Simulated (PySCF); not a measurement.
Gas-phase reaction: Sb2 + 2 NH3 → 2 SbH3 + 2 N

Energies from PySCF (xtb for GFN2), thermal terms from the rigid-rotor harmonic-oscillator model, ideal gas at 1 bar. † marks an energy on the PBE0/def2-TZVP geometry and frequencies; other levels use their own. CCSD(T) freezes the core. Open shells (unrestricted): N (multiplicity 4); the rest are closed-shell singlets. GFN2 has no spin-polarisation term. B3LYP is the form with VWN-RPA correlation. Sb: scalar-relativistic def2 core potential, no spin-orbit coupling. CCSD(T) isn't extrapolated to the basis-set limit.

GFN2-xTB gives ΔH°(298 K) = 1703 kJ.

Problem. What do B3LYP/def2-TZVP†, PBE0/def2-SVP†, CCSD(T)/def2-TZVPP† give?

Solution. B3LYP/def2-TZVP†: 1037 kJ; PBE0/def2-SVP†: 1015 kJ; CCSD(T)/def2-TZVPP†: 982 kJ. For scale, ΔH°(298 K) is 1703 kJ at this level, 1004 kJ at ωB97M-V/def2-TZVP†, and runs from 482 to 1703 kJ over the 17 levels computed († marks an energy on the PBE0/def2-TZVP geometry).
